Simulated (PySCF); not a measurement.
Gas-phase reaction: ZnCl2 + 2 HCl → ZnH2 + 2 Cl2

Energies from PySCF, thermal terms from the rigid-rotor harmonic-oscillator model, ideal gas at 1 bar. † marks an energy on the PBE0/def2-TZVP geometry and frequencies; other levels use their own. MP2 freezes the core. 6-31G* has spherical d functions here. All species are closed-shell singlets. B3LYP is the form with VWN-RPA correlation. Zn: all electrons, no relativistic terms. ZnH2: computed as isolated molecules; such fragments, hydroxides, amides, oligomers or adducts are transient or little studied in the gas. MP2 isn't extrapolated to the basis-set limit.

| level | ΔH°(298 K), kJ |
|---|---|
| B3LYP/6-31G* | 611 |
| B3LYP/def2-TZVP† | 572 |
| HF/def2-TZVP† | (withheld) |
| MP2/def2-SVP† | (withheld) |
| PBE/def2-SVP | 578 |
| PBE/def2-TZVP† | 551 |
| PBE0/def2-TZVP | (withheld) |

### Question
Complete the blanks.

### Answer

- HF/def2-TZVP†, ΔH°(298 K), kJ: 657
- MP2/def2-SVP†, ΔH°(298 K), kJ: 667
- PBE0/def2-TZVP, ΔH°(298 K), kJ: 587
